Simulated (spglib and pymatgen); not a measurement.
```
CELL_PARAMETERS angstrom
     -2.53624     2.53624     2.05129
      2.53624    -2.53624     2.05129
      2.53624     2.53624    -2.05129
ATOMIC_POSITIONS crystal
  Mn 0.66346 0.16346 0.82692
  Mn 0.33654 0.83654 0.17308
  Mn 0.83654 0.66346 0.50000
  Mn 0.16346 0.33654 0.50000
  B  0.25000 0.25000 0.00000
  B  0.75000 0.75000 0.00000
```

**Question.** Write the same structure as an XYZ file.

**Answer.** 
```xyz
6
Lattice="-2.5362 2.5362 2.0513 2.5362 -2.5362 2.0513 2.5362 2.5362 -2.0513" Properties=species:S:1:pos:R:3 pbc="T T T"
Mn     0.8291     3.3654     0.0000
Mn     1.7071    -0.8291     2.0513
Mn     0.8291     1.7071     2.0513
Mn     1.7071     0.8291     0.0000
B      0.0000     0.0000     1.0256
B      0.0000     0.0000     3.0769
```

Coordinates from mp-20318 of the Materials Project (computed, not measured). Worked out with spglib and pymatgen to 0.01 Å.
